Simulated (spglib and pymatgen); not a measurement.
A powder of HoCuSn is hexagonal.

Simulated powder pattern, Cu Kα, λ = 1.54184 Å (kinematic, ideal powder, no thermal factors, no anomalous dispersion; the 18 strongest lines at most, above 1 %, up to 2θ = 90°):

```json
[
 {"2θ (°)": "22.70", "I/Imax (%)": "9.2"},
 {"2θ (°)": "25.81", "I/Imax (%)": "5.4"},
 {"2θ (°)": "33.56", "I/Imax (%)": "100"},
 {"2θ (°)": "39.86", "I/Imax (%)": "58"},
 {"2θ (°)": "43.79", "I/Imax (%)": "1.3"},
 {"2θ (°)": "46.36", "I/Imax (%)": "1.6"},
 {"2θ (°)": "48.10", "I/Imax (%)": "1.0"},
 {"2θ (°)": "49.97", "I/Imax (%)": "10"},
 {"2θ (°)": "53.06", "I/Imax (%)": "27"},
 {"2θ (°)": "55.55", "I/Imax (%)": "1.9"},
 {"2θ (°)": "62.76", "I/Imax (%)": "1.4"},
 {"2θ (°)": "65.75", "I/Imax (%)": "26"},
 {"2θ (°)": "68.38", "I/Imax (%)": "25"},
 {"2θ (°)": "72.37", "I/Imax (%)": "9.7"},
 {"2θ (°)": "83.12", "I/Imax (%)": "7.4"},
 {"2θ (°)": "84.21", "I/Imax (%)": "1.3"},
 {"2θ (°)": "85.96", "I/Imax (%)": "6.2"}
]
```

Question: Assign Miller indices and find the cell.

Answer: Centring P, a = b = 4.523 Å, c = 7.301 Å, α = β = 90.00°, γ = 120.00°. Lines: 22.70° (1 0 -1 0), 25.81° (1 0 -1 1), 33.56° (1 0 -1 2), 39.86° (1 1 -2 0), 43.79° (1 0 -1 3), 46.36° (2 0 -2 0), 48.10° (2 0 -2 1), 49.97° (0004), 53.06° (2 0 -2 2), 55.55° (1 0 -1 4), 62.76° (2 1 -3 0), 65.75° (1 1 -2 4), 68.38° (2 1 -3 2), 72.37° (3 0 -3 0), 83.12° (1 0 -1 6), 84.21° (2 1 -3 4), 85.96° (2 2 -4 0). The structure behind the pattern has space group P6₃/mmc (No. 194); the lines alone need not fix it.

Coordinates from mp-1018724 of the Materials Project (computed, not measured). Analysis: spglib and pymatgen, 0.01 Å.
